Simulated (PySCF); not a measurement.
Gas-phase reaction: SnBr4 + SnH4 → 2 SnBr2 + 4 H

Computed with PySCF (xtb for GFN2) and rigid-rotor harmonic-oscillator thermochemistry at 1 bar. † marks an energy on the PBE0/def2-TZVP geometry and frequencies; other levels use their own. MP2 freezes the core. Open shells (unrestricted): H (multiplicity 2); the rest are closed-shell singlets. GFN2 has no spin-polarisation term. Sn: scalar-relativistic def2 core potential, no spin-orbit coupling. Br: all electrons, no relativistic terms. MP2 isn't extrapolated to the basis-set limit; its ΔH°(298 K) is 748.4 kJ in def2-SVP and 753.1 kJ in def2-TZVPP. The harmonic model lacks anharmonicity and excited electronic states, which grow with temperature; levels with a mode under 35 cm⁻¹ are left out. Soft modes under 120 cm⁻¹ make the harmonic entropy rough for SnBr4, SnBr2.

```tsv
level	ΔE electronic, kJ	ΔH°(298 K), kJ	ΔS°(298 K), J/K	ΔG°(1800 K), kJ
GFN2-xTB	739	689	457	-166
HF/def2-TZVP†	649	596	474	-292
MP2/def2-TZVPP†	806	753	474	-135
PBE/def2-TZVP†	772	719	474	-169
PBE0/def2-TZVP	808	755	474	-133
r2SCAN/def2-TZVP†	829	776	474	-112
ωB97M-V/def2-TZVP†	856	803	474	-85
```
ΔH° is lowest at HF/def2-TZVP† and highest at ωB97M-V/def2-TZVP†. No reference value is set beside these.
